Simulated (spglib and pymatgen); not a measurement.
**LiY(PO$_{3}$)$_{4}$ in C2/c**

Space group C2/c (No. 15); a = 16.448 Å, b = 7.132 Å, c = 9.691 Å, α = γ = 90.00°, β = 126.06°

```json
[
 {"atom": "Li", "site": "4e", "symmetry": "2", "x": "0.0000", "y": "0.2058", "z": "0.7500"},
 {"atom": "Y", "site": "4e", "symmetry": "2", "x": "0.0000", "y": "0.2969", "z": "0.2500"},
 {"atom": "P", "site": "8f", "symmetry": "1", "x": "0.3540", "y": "0.1507", "z": "0.3055"},
 {"atom": "P", "site": "8f", "symmetry": "1", "x": "0.1373", "y": "0.0513", "z": "0.1159"},
 {"atom": "O", "site": "8f", "symmetry": "1", "x": "0.0661", "y": "0.0033", "z": "0.9285"},
 {"atom": "O", "site": "8f", "symmetry": "1", "x": "0.2451", "y": "0.0792", "z": "0.1504"},
 {"atom": "O", "site": "8f", "symmetry": "1", "x": "0.4284", "y": "0.0842", "z": "0.2740"},
 {"atom": "O", "site": "8f", "symmetry": "1", "x": "0.3434", "y": "0.3737", "z": "0.2664"},
 {"atom": "O", "site": "8f", "symmetry": "1", "x": "0.1265", "y": "0.6169", "z": "0.0247"},
 {"atom": "O", "site": "8f", "symmetry": "1", "x": "0.1122", "y": "0.2129", "z": "0.1838"}
]
```

Question: How many optical modes are there at Γ, of which symmetry, and which show in IR and Raman spectra?

Answer: Point group 2/m, 36 atoms in the primitive cell, 108 modes. Γ = 26Ag + 28Bg + 26Au + 28Bu. Acoustic: Au + 2Bu. IR active: 25Au + 26Bu. Raman active: 26Ag + 28Bg. Silent: none. (Labels as in phonopy's character tables, standard setting.)

Question: Can this crystal be polar, piezoelectric or chiral, and how many independent tensor components has it?

Answer: 
| Property | Result |
|---|---|
| Point group | 2/m |
| Centre of inversion | yes |
| Chiral (Sohncke) group | no |
| Spontaneous polarisation | forbidden |
| Dielectric tensor | 4 independent; non-zero ε11, ε22, ε33, ε13 |
| Piezoelectric tensor | all zero |
| Elastic tensor | 13 independent; non-zero C11, C12, C13, C15, C22, C23, C25, C33, C35, C44, C46, C55, C66 |

(Cartesian frame: b along y, a along x; Voigt indices.)

Coordinates from mp-556861 of the Materials Project (computed, not measured). By spglib and pymatgen, symprec 0.01 Å.
